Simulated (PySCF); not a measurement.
Gas-phase reaction: 2 SbI3 + 3 H2 → Sb2 + 6 HI

Method: PySCF energies (xtb for GFN2) plus ideal-gas RRHO corrections (1 bar). † marks an energy on the PBE0/def2-TZVP geometry and frequencies; other levels use their own. MP2 and CCSD(T) freeze the core. All species are closed-shell singlets. I, Sb: scalar-relativistic def2 core potential, no spin-orbit coupling. MP2 isn't extrapolated to the basis-set limit; its ΔH°(298 K) is 346.0 kJ in def2-SVP and 426.8 kJ in def2-TZVPP. CCSD(T) isn't extrapolated to the basis-set limit; its ΔH°(298 K) is 305.6 kJ in def2-SVP and 370.6 kJ in def2-TZVPP. The harmonic model lacks anharmonicity and excited electronic states, which grow with temperature; levels with a mode under 35 cm⁻¹ are left out. Soft modes under 120 cm⁻¹ make the harmonic entropy rough for SbI3.

| level | ΔE electronic, kJ | ΔH°(298 K), kJ | ΔS°(298 K), J/K | ΔG°(1000 K), kJ |
|---|---|---|---|---|
| CCSD(T)/def2-TZVPP† | 379 | 371 | 303 | 86 |
| GFN2-xTB | 536 | 540 | 302 | 257 |
| MP2/def2-SVP† | 354 | 346 | 303 | 62 |
| MP2/def2-TZVPP† | 435 | 427 | 303 | 142 |
| PBE0/def2-QZVP† | 474 | 466 | 303 | 181 |
| PBE0/def2-SVP† | 433 | 425 | 303 | 141 |
ΔH° is lowest at MP2/def2-SVP† and highest at GFN2-xTB. No reference value is set beside these.
